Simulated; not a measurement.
Job for the program: R-wB97M-V/def2-TZVPPD on CH2O (SMILES C=O) with ghost functions, monomers drawn apart or pushed together. Files ending in .json are basis or fitting sets from the Basis Set Exchange.

Input for the program:
```yaml
crystal:
  periodic: [false, false, false]
  atoms:
    - {symbol: C, position_ang: [0.00005717, 0.24875205, -0.40850760]}
    - {symbol: O, position_ang: [0.36276737, 1.05362827, 0.40490055]}
    - {symbol: H, position_ang: [-0.20543966, -0.80291431, -0.13468007]}
    - {symbol: H, position_ang: [-0.14662898, 0.51995228, -1.47122745]}
basis:
  gaussian:
    orbitals: def2-TZVPPD.json
    ghost_atoms:
      - {symbol: As, position_ang: [0.64185699, -1.84473971, 5.41810834]}
      - {symbol: H, position_ang: [1.98427898, -1.13110658, 5.48163395]}
      - {symbol: H, position_ang: [0.78691471, -2.38603858, 6.83961812]}
      - {symbol: H, position_ang: [-0.11463193, -0.61287156, 5.89309072]}
hamiltonian:
  xc: {name: wB97M-V}
scf: {lower_state_search: off}
```

The head of its log:

```
WARN dft: RAYON_NUM_THREADS=1 ignored (pool sized by the plan → 1); use --threads N
Functional definition: wB97M-V
these checks for a lower state are left out or cut short: stability, starts, cluster_reference, orbital_swaps, neighbouring_geometries, increment
integrals: 0.13 GiB planned
1031 factors; their error is unknown
integrals: 0.17 GiB planned
289 factors; integrals over basis functions are off by at most 3.5e-5 eV
mean field: 1.02 GiB planned
mean field evaluation 1: about -3113.3299 eV, gradient 3.9e1 eV
mean field evaluation 2: about -3111.4042 eV, gradient 5.4e1 eV
```

Task: Predict the final total energy.

Result: -114.5097 hartree.
